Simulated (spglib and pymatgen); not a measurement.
```
CELL_PARAMETERS angstrom
      6.45085     0.00000     0.00000
     -3.22543     5.58660     0.00000
      0.00000     0.00000     4.59139
ATOMIC_POSITIONS crystal
  Pm 0.33333 0.66667 0.75000
  Pm 0.66667 0.33333 0.25000
  Al 0.14066 0.28132 0.25000
  Al 0.85934 0.71868 0.75000
  Al 0.85934 0.14066 0.75000
  Al 0.14066 0.85934 0.25000
  Al 0.71868 0.85934 0.25000
  Al 0.28132 0.14066 0.75000
```

Task: Compute the reciprocal basis b1, b2, b3 (a_i·b_j = 2π δ_ij).

Result: rows in 1/Å:
```
0.9740  0.5623  0.0000
0.0000  1.1247  0.0000
0.0000  0.0000  1.3685
```

Zone volume 1.499 Å⁻³.

Task: How many irreducible k-points remain of a Γ-centred 4×4×5 mesh, with time reversal?

Result: 12 of 80.

Coordinates from mp-862980 of the Materials Project (computed, not measured). (spglib and pymatgen; tolerance 0.01 Å.)
